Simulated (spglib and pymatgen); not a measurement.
Nd4S3NCl3 in P6₃mc

Space group P6₃mc (No. 186); a = b = 9.3717 Å, c = 6.8851 Å, α = β = 90.00°, γ = 120.00°

```csv
atom,site,symmetry,x,y,z
Nd,2b,3m.,0.6667,0.3333,0.2866
Nd,6c,.m.,0.2022,0.4043,0.2521
S,6c,.m.,0.5326,0.0652,0.0304
N,2b,3m.,0.3333,0.6667,0.1310
Cl,6c,.m.,0.2626,0.1313,0.3625
```

Q: Do the factor-group analysis of the Γ-point phonons.

A: Point group 6mm, 22 atoms in the primitive cell, 66 modes. Γ = 8A1 + 3A2 + 8B1 + 3B2 + 11E1 + 11E2. Acoustic: A1 + E1. IR active: 7A1 + 10E1. Raman active: 7A1 + 10E1 + 11E2. Silent: 3A2 + 8B1 + 3B2. (Labels as in phonopy's character tables, standard setting.)

Q: State what symmetry allows for the dielectric, piezoelectric and elastic tensors.

A: 
```
Property                                                                                Value
------------------------  -------------------------------------------------------------------
Point group                                                                               6mm
Centre of inversion                                                                        no
Chiral (Sohncke) group                                                                     no
Spontaneous polarisation                                                allowed, components z
Dielectric tensor                                       2 independent; non-zero ε11, ε22, ε33
Piezoelectric tensor                          3 independent; non-zero d15, d24, d31, d32, d33
Elastic tensor            5 independent; non-zero C11, C12, C13, C22, C23, C33, C44, C55, C66
```

(Cartesian frame: a along x, b in the xy plane; Voigt indices.)

Coordinates from mp-559514 of the Materials Project (computed, not measured). (spglib and pymatgen; tolerance 0.01 Å.)
